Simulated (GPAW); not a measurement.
# Calculated records

Quasiparticle gap of KF (Pm-3m) in GPAW. It takes space group Pm-3m (No. 221, cubic). Conventional cell: a = 3.259 Å, b = 3.259 Å, c = 3.259 Å, α = 90.00°, β = 90.00°, γ = 90.00°. Nearest to K lie 8 F at 2.82 Å. Nearest to F lie 8 K at 2.82 Å. Farther neighbours and most contacts between anions are not listed. The calculation used DFT, LDA, plane waves, PAW (and 1 further level or step) in GPAW 26.7.0, with cutoff 600 eV, GPAW PAW setups 1.2.1 data release, 4×4×4 k-mesh, nbands 320 in one of its runs. The LDA gap is 5.92 eV, indirect. The G0W0 gap on the mesh is 9.64 eV, the GW settings are 4×4×4 mesh, 144 bands, screening to 150 eV, Godby-Needs plasmon pole and the known limits are not at the basis limit; coarse k mesh. It took 4 runs, 38 s in all on 4 MPI ranks of Arm Neoverse V2, shared host (the runs of this entry). G0W0 moves the gap on the mesh from 5.92 eV to 9.64 eV (+3.72 eV), with Z of 0.80 and 0.89 at the edges. Only 2 of the mesh's irreducible points were corrected, so a valley elsewhere could overtake. The cell and positions are those that the Materials Project relaxed with its own functionals (PBE, PBE+U or r2SCAN), kept fixed. This is not the form that KF usually takes at ambient conditions. Bands and cutoff are finite, so the gap is not at the basis limit. The miss can reach some tenths of an eV and take either sign; the mesh is an error of its own. The 4×4×4 mesh is coarse for this cell, which bears on the long-range parts of exchange and screening.

```
K F
1.0
     3.25895    0.00000    0.00000
     0.00000    3.25895    0.00000
     0.00000    0.00000    3.25895
K F
1 1
Direct
  0.00000 0.00000 0.00000
  0.50000 0.50000 0.50000
```

[Paths, hosts, dates, memory and timing lines, banners, echoed tables and standing remarks are left out of the program output.]

[Logs are printed without paths, hosts, clocks, repeated set-up lines and the standing remarks that a program may print on its own settings, such as how far it seeks lower states.]

[Runs of the session that timed out or met a known fault of the program may be left out.]

[Hosts, paths, dates, database ids (printed as entryN), source tags and the programs' standing remarks are cut or masked in the printed files.]
